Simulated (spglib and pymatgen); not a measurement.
Space group Cmcm (No. 63); a = 3.9048 Å, b = 12.1355 Å, c = 11.1550 Å, α = β = γ = 90.00°

| atom | site | symmetry | x | y | z |
|---|---|---|---|---|---|
| Ga | 8f | m.. | 0.0000 | 0.1687 | 0.5232 |
| Ga | 4b | 2/m.. | 0.0000 | 0.5000 | 0.0000 |
| Ni | 8f | m.. | 0.0000 | 0.6593 | 0.1319 |
| Ni | 8f | m.. | 0.0000 | 0.0205 | 0.1319 |
| Ni | 4c | m2m | 0.0000 | 0.1604 | 0.7500 |
| Ge | 4c | m2m | 0.0000 | 0.2107 | 0.2500 |
| Ge | 4c | m2m | 0.0000 | 0.4626 | 0.2500 |

Problem. Which lines does a powder of this crystal give with Cu Kα1 radiation (λ = 1.54056 Å)?

Solution. Simulated powder pattern, Cu Kα1, λ = 1.54056 Å (kinematic, ideal powder, no thermal factors, no anomalous dispersion; the 30 strongest lines at most, above 1 %, up to 2θ = 90°):

| 2θ (°) | d (Å) | I/Imax (%) | hkl |
|---|---|---|---|
| 14.59 | 6.068 | 2.1 | (020) |
| 16.62 | 5.330 | 2.5 | (021) |
| 25.23 | 3.526 | 3.7 | (111) |
| 28.12 | 3.170 | 4.9 | (023) |
| 30.51 | 2.928 | 2.6 | (041) |
| 31.83 | 2.809 | 7.5 | (130) |
| 32.07 | 2.789 | 4.3 | (004) |
| 34.08 | 2.629 | 13 | (113) |
| 35.39 | 2.534 | 2.2 | (024) |
| 35.76 | 2.509 | 2.1 | (132) |
| 38.26 | 2.351 | 2.6 | (043) |
| 40.40 | 2.231 | 3.2 | (114) |
| 43.17 | 2.094 | 11 | (025) |
| 43.89 | 2.061 | 2.9 | (150) |
| 44.67 | 2.027 | 30 | (151) |
| 44.77 | 2.023 | 18 | (060) |
| 45.81 | 1.979 | 100 | (134) |
| 46.47 | 1.952 | 31 | (200) |
| 65.29 | 1.428 | 6.1 | (225) |
| 66.51 | 1.405 | 10 | (260) |
| 66.52 | 1.405 | 3.7 | (083) |
| 67.07 | 1.394 | 6.9 | (008) |
| 75.77 | 1.254 | 6.4 | (085) |
| 76.62 | 1.243 | 3.9 | (192) |
| 83.29 | 1.159 | 4.3 | (194) |
| 84.28 | 1.148 | 3.3 | (068) |
| 84.92 | 1.141 | 4.1 | (351) |
| 85.00 | 1.140 | 3.6 | (283) |
| 85.51 | 1.135 | 6.9 | (208) |
| 85.73 | 1.132 | 15 | (334) |

Coordinates from mp-29749 of the Materials Project (computed, not measured). By spglib and pymatgen, symprec 0.01 Å.
